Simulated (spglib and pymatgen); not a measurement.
## Nd(Al5Os)2: one structure

This cell was written in a non-standard basis with a shifted origin.

```cif
data_Al20Nd2Os4
_chemical_formula_sum 'Al20 Nd2 Os4'
_space_group_name_H-M_alt 'P 1'
_space_group_IT_number 1
_cell_length_a 6.84783
_cell_length_b 11.42392
_cell_length_c 11.42392
_cell_angle_alpha 46.914
_cell_angle_beta 126.829
_cell_angle_gamma 94.058
loop_
_space_group_symop_operation_xyz
  'x, y, z'
loop_
_atom_site_label
_atom_site_type_symbol
_atom_site_fract_x
_atom_site_fract_y
_atom_site_fract_z
_atom_site_occupancy
Al1 Al 0.53349 0.36313 0.88035 1
Al2 Al 0.95872 0.82488 0.76733 1
Al3 Al 0.23891 0.21294 0.98126 1
Al4 Al 0.75721 0.57559 0.86861 1
Al5 Al 0.25313 0.20449 0.73971 1
Al6 Al 0.81512 0.14668 0.94553 1
Al7 Al 0.73891 0.21294 0.48126 1
Al8 Al 0.25313 0.50285 0.44135 1
Al9 Al 0.22469 0.76707 0.67713 1
Al10 Al 0.93493 0.36313 0.28179 1
Al11 Al 0.72061 0.39597 0.54823 1
Al12 Al 0.22469 0.46871 0.97549 1
Al13 Al 0.73891 0.75862 0.93558 1
Al14 Al 0.54289 0.60843 0.13505 1
Al15 Al 0.94433 0.60843 0.53649 1
Al16 Al 0.72061 0.84389 0.10031 1
Al17 Al 0.75721 0.12767 0.31653 1
Al18 Al 0.23891 0.75862 0.43558 1
Al19 Al 0.51910 0.14668 0.64951 1
Al20 Al 0.66270 0.82488 0.47131 1
Nd1 Nd 0.23775 0.11136 0.33284 1
Nd2 Nd 0.24007 0.86020 0.08400 1
Os1 Os 0.23891 0.48578 0.20842 1
Os2 Os 0.23891 0.98578 0.70842 1
Os3 Os 0.73891 0.48578 0.70842 1
Os4 Os 0.73891 0.98578 0.20842 1
```

Question: Determine the space group and list the independent atoms.

Answer: Orthorhombic, point group mmm, Pearson symbol oS52; the primitive cell holds 26 atoms. Sites, in one of the equivalent choices of origin:

Space group Cmcm (No. 63); a = 9.095 Å, b = 10.240 Å, c = 9.144 Å, α = β = γ = 90.00°

```
atom  site  symmetry       x       y       z
----  ----  --------  ------  ------  ------
Nd      4c       m2m  0.0000  0.1256  0.7500
Al      8f       m..  0.0000  0.6227  0.0493
Al      8e       2..  0.2272  0.0000  0.0000
Al      8f       m..  0.0000  0.1609  0.1020
Al      8g       ..m  0.2760  0.1341  0.2500
Al      8g       ..m  0.1492  0.3679  0.2500
Os      8d        -1  0.2500  0.2500  0.0000
```

The structure is the DFT-relaxed one (GGA, GGA+U or r2SCAN) of Materials Project entry mp-1209871. By spglib and pymatgen, symprec 0.01 Å.
